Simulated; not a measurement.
**Habitual settings against a tight run: MgZr2 (P1, 3 atoms in the cell)**

Self-consistent single point.

```
CELL_PARAMETERS angstrom
      1.61652     0.93330     7.77651
     -1.61652     0.93330     7.77651
      0.00000    -1.86660     7.77651
ATOMIC_POSITIONS crystal
  Mg 0.98454 0.03810 0.98449
  Zr 0.20968 0.20286 0.23969
  Zr 0.80578 0.75904 0.77582
```

Method: LDA (PW92), PAW files made with PBE (plane waves).

Base settings: basis.ecutwfc = 30.9 Ry; kpoints.mp_grid.grid = 8 8 8; hamiltonian.xc = lda; hamiltonian.pseudopotentials = {kind: paw} (the program's default PAW files); scf.occupations.method = cold; scf.occupations.width = 0.02 Ry.

Tight run (finer mesh or higher cutoff; not a proven limit): basis.ecutwfc: 30.9 Ry → 43.4 Ry; kpoints.mp_grid.grid: 8 8 8 → 11 11 11; scf.convergence.dr2_threshold: default (1e-07 eV) → 1e-09 eV. It gave Fermi level (on the code's own zero) 10.67 eV; pressure -4.49 GPa; largest force (vector length) 0.347 eV/Å.

Quick runs, as changes from the base:
- A: the base itself
- B: basis.ecutwfc: 30.9 Ry → 18.4 Ry; kpoints.mp_grid.grid: 8 8 8 → 6 6 6; scf.convergence.dr2_threshold: default (1e-07 eV) → 0.0001 eV
- C: basis.ecutwfc: 30.9 Ry → 24.6 Ry; kpoints.mp_grid.grid: 8 8 8 → 2 2 2
- D: basis.ecutwfc: 30.9 Ry → 18.4 Ry; kpoints.mp_grid.grid: 8 8 8 → 1 1 1
- E: basis.ecutwfc: 30.9 Ry → 15.4 Ry; kpoints.mp_grid.grid: 8 8 8 → 4 4 4; hamiltonian.xc: lda → pbesol [PBEsol]
- F: basis.ecutwfc: 30.9 Ry → 15.4 Ry; kpoints.mp_grid.shift: default → 0.5 0.5 0.5

Energies are extrapolated to zero smearing width, which holds to low order in the width alone.

Dashes: energy of E, another energy zero.

† marks runs with another functional, U, potentials or spin treatment: their distance from the tight run is not a convergence error alone.

The count of work is k-points × plane waves × bands × iterations; it is no time. 

Pressures in the table are the program's without its Pulay estimate, at a fixed set of plane waves; the tight run's value above holds the estimate.

The starting cell comes from a database of computed structures (which also holds hypothetical and non-ambient phases and stackings), without a prior relaxation at this level. Its atoms were displaced at random from the sites of space group no. 166. In the base run, with a pressure of about -4 GPa the cell is away from its equilibrium volume at this level.

| run | energy less tight (meV/atom) | pressure less tight (GPa) | largest miss in a force vector (eV/Å) | count of work / tight |
|---|---|---|---|---|
| A | 1.4 | 0.00 | 0.024 | 0.19 |
| B | 177.6 | -8.63 | 0.088 | 0.027 |
| C | -345.5 | -5.79 | 1.690 | 0.0046 |
| D | -1224.8 | 5.94 | 1.606 | 0.00060 |
| E† | – | -32.23 | 0.205 | 0.0090 |
| F | 935.9 | -35.66 | 0.025 | 0.064 |

Among the runs at the tight run's level, the energy misses run from 1.4 to 1224.8 meV/atom.

Keys are those of the program.
